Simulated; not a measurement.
A user runs the unnamed code on NbP (P1, 4 atoms in the cell) and asks whether the run is sound. The aim is a self-consistent single point with DFT, PBE, plane waves, default PAW files.

Cell that was meant: a = 6.2096 Å, b = 6.2096 Å, c = 6.2096 Å, α = 148.70°, β = 148.70°, γ = 44.85°.

Part of the input:

Input for the unnamed code:
```yaml
    - { symbol: P, position: [0.079643, 0.584196, 0.496623] }
basis:
  ecutwfc: 30.9 Ry
  ecutrho_ratio: 1
kpoints:
  mp_grid: { grid: [8, 8, 11] }
hamiltonian:
```

Output, abridged:

```
WARN basis.ecutrho_ratio = 1 (ecutrho = 420.4159175005146 eV) is below the records' recommended cutoff
   [... lines left out ...]
Symmetry: 1 space group operations
Space group: P1 (ITA 1), of the structure as read, at distance tolerance 4.0e-5 Å
k-points: 354 of 704 (time reversal used)
Initial density: superposition of atomic densities (neutral atoms: chi_scale 0, normalization atom), corrected by the library's trained network
Initial wavefunctions: pseudopotential atomic-orbital guess
Eigensolver: davidson
Functional: x = pbe(κ = 0.804, μ = 0.2195149727645171), c = pbe(β = 0.06672455060314922)
SCF iter   1: F=—  HF=-10620.367504 eV  |F-HF|=—  |Δ(HF+E_count)|=         —  Δρ=8.92e-3  dr2=3.29e-2  ethr=1.77e-3  ⟨swp⟩=5.6  Hψ=38587  notcnv=0
all-band conjugate gradients solve this SCF's bands
preconditioner: auto → Kerker (q_TF=auto, 2.476 Å⁻¹)
SCF iter   2: F=—  HF=-10620.367187 eV  |F-HF|=—  |Δ(HF+E_count)|=   3.17e-4  S|Δr|=    0.00e0  Δρ=5.15e-3  dr2=9.74e-3  ethr=9.14e-5  ⟨swp⟩=1.0  Hψ=10645  notcnv=0
   [... lines left out ...]
SCF iter   4: F=—  HF=-10620.368029 eV  |F-HF|=—  |Δ(HF+E_count)|=   1.72e-5  S|Δr|=    0.00e0  Δρ=1.48e-4  dr2=1.52e-5  ethr=6.82e-7  ⟨swp⟩=2.5  Hψ=14334  notcnv=0
SCF iter   5: F=—  HF=-10620.368179 eV  |F-HF|=—  |Δ(HF+E_count)|=   1.49e-4  S|Δr|=    0.00e0  Δρ=2.86e-5  dr2=4.96e-7  ethr=4.21e-8  ⟨swp⟩=2.0  Hψ=11349  notcnv=0
SCF iter   6: F=-10620.368179 eV  HF=-10620.368179 eV  |F-HF|=1.47e-8  |Δ(HF+E_count)|=   1.99e-7  S|Δr|=    0.00e0  Δρ=8.22e-6  dr2=4.48e-8  ethr=2.78e-10  ⟨swp⟩=5.2  Hψ=35166  notcnv=0
SCF 1 converged in 6 iterations: F = -10620.368179 eV  dr2 = 4.48e-8
Stability not checked (fill_not_monotonic)
Free energy (F): -10620.368179 eV
Internal energy: -10620.369854 eV  (E = F + TS)
E sigma→0 (E₀):  -10620.368737 eV
Entropy (-TS):   0.001675 eV (0.419 meV/atom)
Fermi energy:    14.842617 eV
--- Forces (eV/Å), atoms counted from 1 ---
  atom   1  Nb     0.16411784     0.18047255     0.08563675
  atom   2  Nb     0.45993276     0.01494341     0.31483878
  atom   3  P     -0.43892670    -0.27984902    -0.18094302
   [... lines left out ...]
  P = ⅓ Tr σ = 4.0536 GPa (40.536 kbar)
  The stress holds the Pulay correction, which leaves out the density cutoff's part. Without it, at fixed plane waves, as pw.x and ABINIT print it …
settings of this run that can trade accuracy for cost: basis.ecutrho_ratio < 4. Do not mix this run's numbers with those of runs without the same settings …
```

Question: Is this run sound? If not, what is wrong?

Answer: The run is not sound. The fault is a density cutoff or grid that is too coarse. The density and potential grid has to resolve products of orbitals and any augmentation charge. To fix it, restore the density cutoff. The run converged in 6 iterations without an error; against the sound input the free energy goes down by 80.1 meV/atom, the pressure goes from -0.91 to 4.05 GPa and the largest force goes from 0.623 to 0.558 eV/Å. The full log also holds (shortened here): “WARN basis.ecutrho_ratio = 1 (ecutrho = 420.4159175005146 eV) is below the records' recommended cutoff”. At a fixed set of plane waves, without the program's Pulay estimate, the pressure is 3.98 GPa against -0.94 GPa.

The sound input it was made from differs as follows (other fixes are possible):
```diff
-  ecutrho_ratio: 1
```

With that input, the run converged in 6 iterations: free energy E − TS (on the zero of these files) -10620.0478 eV; pressure -0.91 GPa; largest force (vector length) 0.623 eV/Å (DFT, PBE, plane waves, default PAW files).

On the sound input: the starting cell comes from a database of computed structures (which also holds hypothetical and non-ambient phases and stackings), without a prior relaxation at this level. Its atoms were displaced at random from the sites of space group no. 109. Spin polarisation is off. The unnamed code's pressure includes its estimate of the finite-basis (Pulay) stress.
